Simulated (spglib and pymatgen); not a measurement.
# Ba₂PrNb(CuO₄)₂ in I4/mcm

Space group I4/mcm (No. 140); a = b = 5.652 Å, c = 24.512 Å, α = β = γ = 90.00°

```
atom  site  symmetry       x       y       z
----  ----  --------  ------  ------  ------
Ba      8g      2.mm  0.0000  0.5000  0.0985
Pr      4b      -42m  0.0000  0.5000  0.2500
Nb      4c     4/m..  0.0000  0.0000  0.0000
Cu      8f       4..  0.0000  0.0000  0.1794
O       8h      m.2m  0.2906  0.2094  0.0000
O       8f       4..  0.0000  0.0000  0.0816
O      16l       ..m  0.2484  0.2516  0.1867
```

Q: How many optical modes are there at Γ, of which symmetry, and which show in IR and Raman spectra?

A: Point group 4/mmm, 28 atoms in the primitive cell, 84 modes. Γ = 6A1g + 4A2g + 2B1g + 5B2g + 11Eg + 4A1u + 8A2u + 4B1u + B2u + 14Eu. Acoustic: A2u + Eu. IR active: 7A2u + 13Eu. Raman active: 6A1g + 2B1g + 5B2g + 11Eg. Silent: 4A2g + 4A1u + 4B1u + B2u. (Labels as in phonopy's character tables, standard setting.)

Structure: Materials Project mp-1228503, relaxed with DFT. (spglib and pymatgen; tolerance 0.01 Å.)
